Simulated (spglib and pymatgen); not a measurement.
GdB4Os in Pbam

Space group Pbam (No. 55); a = 5.999 Å, b = 11.605 Å, c = 3.588 Å, α = β = γ = 90.00°

```
atom  site  symmetry       x       y       z
----  ----  --------  ------  ------  ------
Gd      4g       ..m  0.1279  0.1503  0.0000
B       4h       ..m  0.2875  0.3146  0.5000
B       4h       ..m  0.3630  0.4698  0.5000
B       4h       ..m  0.3881  0.0464  0.5000
B       4h       ..m  0.4748  0.1906  0.5000
Os      4g       ..m  0.1404  0.4072  0.0000
```

How many optical modes are there at Γ, of which symmetry, and which show in IR and Raman spectra?

Point group mmm, 24 atoms in the primitive cell, 72 modes. Γ = 12Ag + 12B1g + 6B2g + 6B3g + 6Au + 6B1u + 12B2u + 12B3u. Acoustic: B1u + B2u + B3u. IR active: 5B1u + 11B2u + 11B3u. Raman active: 12Ag + 12B1g + 6B2g + 6B3g. Silent: 6Au. (Labels as in phonopy's character tables, standard setting.)

Structure: Materials Project mp-1191685, relaxed with DFT. (spglib and pymatgen; tolerance 0.01 Å.)
